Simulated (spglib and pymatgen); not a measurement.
## Te4Rh3 in C2/m

Space group C2/m (No. 12); a = 13.0145 Å, b = 3.9836 Å, c = 6.8501 Å, α = 90.00°, β = 119.02°, γ = 90.00°

| atom | site | symmetry | x | y | z |
|---|---|---|---|---|---|
| Te | 4i | m | 0.1211 | 0.0000 | 0.4536 |
| Te | 4i | m | 0.3656 | 0.0000 | 0.0193 |
| Rh | 4i | m | 0.2652 | 0.0000 | 0.2821 |
| Rh | 2a | 2/m | 0.0000 | 0.0000 | 0.0000 |

Problem. Decompose the zone-centre vibrations into irreducible representations and say which are IR or Raman active.

Solution. Point group 2/m, 7 atoms in the primitive cell, 21 modes. Γ = 6Ag + 3Bg + 4Au + 8Bu. Acoustic: Au + 2Bu. IR active: 3Au + 6Bu. Raman active: 6Ag + 3Bg. Silent: none. (Labels as in phonopy's character tables, standard setting.)

Coordinates from mp-1025159 of the Materials Project (computed, not measured). By spglib and pymatgen, symprec 0.01 Å.
